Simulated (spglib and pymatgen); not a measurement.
```cif
data_Bi2Br16O4W4
_chemical_formula_sum 'Bi2 W4 Br16 O4'
_space_group_name_H-M_alt 'P-1'
_space_group_IT_number 2
_space_group_name_Hall '-P 1'
_cell_length_a 7.79877
_cell_length_b 9.41465
_cell_length_c 11.63909
_cell_angle_alpha 89.416
_cell_angle_beta 80.295
_cell_angle_gamma 88.515
loop_
_atom_site_label
_atom_site_type_symbol
_atom_site_symmetry_multiplicity
_atom_site_Wyckoff_symbol
_atom_site_fract_x
_atom_site_fract_y
_atom_site_fract_z
_atom_site_occupancy
Bi1 Bi 2 i 0.37360 0.66540 0.41430 1
W1 W 2 i 0.28360 0.11490 0.85400 1
W2 W 2 i 0.21630 0.89510 0.14520 1
Br1 Br 2 i 0.29120 0.37870 0.80760 1
Br2 Br 2 i 0.34670 0.04880 0.63980 1
Br3 Br 2 i 0.22110 0.16950 0.08260 1
Br4 Br 2 i 0.72690 0.16550 0.08010 1
Br5 Br 2 i 0.17300 0.96290 0.35850 1
Br6 Br 2 i 0.20970 0.62450 0.20510 1
Br7 Br 2 i 0.40250 0.36940 0.40450 1
Br8 Br 2 i 0.10150 0.65900 0.58190 1
O1 O 2 i 0.52360 0.10650 0.86220 1
O2 O 2 i 0.04040 0.10760 0.85790 1
```

Problem. How many optical modes are there at Γ, of which symmetry, and which show in IR and Raman spectra?

Solution. Point group -1, 26 atoms in the primitive cell, 78 modes. Γ = 39Ag + 39Au. Acoustic: 3Au. IR active: 36Au. Raman active: 39Ag. Silent: none. (Labels as in phonopy's character tables, standard setting.)

Problem. Can this crystal be polar, piezoelectric or chiral, and how many independent tensor components has it?

Solution. 
| Quantity | Value |
|---|---|
| Point group | -1 |
| Centre of inversion | yes |
| Chiral (Sohncke) group | no |
| Spontaneous polarisation | forbidden |
| Dielectric tensor | 6 independent; non-zero ε11, ε22, ε33, ε23, ε13, ε12 |
| Piezoelectric tensor | all zero |
| Elastic tensor | 21 independent; non-zero C11, C12, C13, C14, C15, C16, C22, C23, C24, C25, C26, C33, C34, C35, C36, C44, C45, C46, C55, C56, C66 |

(Cartesian frame: a along x, b in the xy plane; Voigt indices.)

Coordinates from mp-1192987 of the Materials Project (computed, not measured). Worked out with spglib and pymatgen to 0.01 Å.
